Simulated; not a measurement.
A run for the program: R-CCSD(T)/cc-pV(T+d)Z on CH6BFSi (SMILES CB(F)[SiH3]), a point of a torsion scan. Files ending in .json are basis or fitting sets from the Basis Set Exchange.

Input for the program:
```yaml
crystal:
  periodic: [false, false, false]
  atoms:
    - {symbol: C, position_ang: [1.56714847, 0.20240229, -0.15729166]}
    - {symbol: B, position_ang: [0.24402809, -0.31418505, 0.53617571]}
    - {symbol: F, position_ang: [0.42502261, -1.03123614, 1.63970076]}
    - {symbol: Si, position_ang: [-1.60039338, -0.01637038, -0.12349386]}
    - {symbol: H, position_ang: [2.12979887, -0.64607453, -0.55027292]}
    - {symbol: H, position_ang: [2.22848116, 0.68256022, 0.56411050]}
    - {symbol: H, position_ang: [1.39995618, 0.89356152, -0.97858336]}
    - {symbol: H, position_ang: [-2.64442830, -0.21582302, 0.88841843]}
    - {symbol: H, position_ang: [-1.93413637, -0.91950312, -1.23550628]}
    - {symbol: H, position_ang: [-1.79503893, 1.34264548, -0.64902088]}
basis:
  gaussian:
    orbitals: cc-pV_T+d_Z.json
magnetization: {spin_polarized: false}
correlation: {method: ccsd_t, electrons: outside_noble_gas}
scf: {lower_state_search: off}
```

The log:

```
WARN dft: RAYON_NUM_THREADS=1 ignored (pool sized by the plan → 1); use --threads N
Functional definition: HF
these checks for a lower state are left out or cut short: stability, starts, cluster_reference, orbital_swaps, neighbouring_geometries, increment
integrals: 0.97 GiB planned
1227 factors; integrals over basis functions are off by at most 7.6e-4 eV
mean field: 0.60 GiB planned
mean field evaluation 1: about -12365.6113 eV, gradient 3.3e1 eV
mean field evaluation 2: about -12365.7569 eV, gradient 3.3e1 eV
mean field evaluation 4: about -12368.6404 eV, gradient 3.8e0 eV
mean field evaluation 8: about -12368.6985 eV, gradient 2.2e-1 eV
mean field -12368.69882479 eV, -454.5412980057 hartree, gradient 7.1e-6 eV, S^2 0.000000; 0 other end points of the search recorded, 0 dependent functions left out
8 core orbitals not correlated
reference -12368.69882479 eV, -454.5412980057 hartree; 12, 12 occupied and 193, 193 virtual orbitals, 1227 factors
second order -17.77413023 eV of doubles, -0.00000000 eV of singles
coupled cluster: 1.39 GiB planned
cycle   1  -18.44988210 eV  change   -6.8e-1 eV  update   9.5e-2
cycle   2  -18.90562305 eV  change   -4.6e-1 eV  update   2.9e-2
cycle   3  -19.01302284 eV  change   -1.1e-1 eV  update   1.6e-2
cycle   4  -19.00233832 eV  change    1.1e-2 eV  update   4.1e-3
cycle   5  -19.00036530 eV  change    2.0e-3 eV  update   1.8e-3
cycle   6  -19.00086277 eV  change   -5.0e-4 eV  update   5.1e-4
cycle   7  -19.00060549 eV  change    2.6e-4 eV  update   1.7e-4
cycle   8  -19.00058164 eV  change    2.4e-5 eV  update   5.4e-5
cycle   9  -19.00062033 eV  change   -3.9e-5 eV  update   1.9e-5
cycle  10  -19.00062002 eV  change    3.1e-7 eV  update   6.6e-6
perturbative correction -0.63321562 eV, -0.0232702448 hartree
Total energy: -12388.33266042 eV, -455.2628281571 hartree
Checks for a lower state left out: stability, starts, cluster_reference, orbital_swaps, neighbouring_geometries, increment
```

Self-consistency was reached.

Cost: around 5 core-minutes (rough).
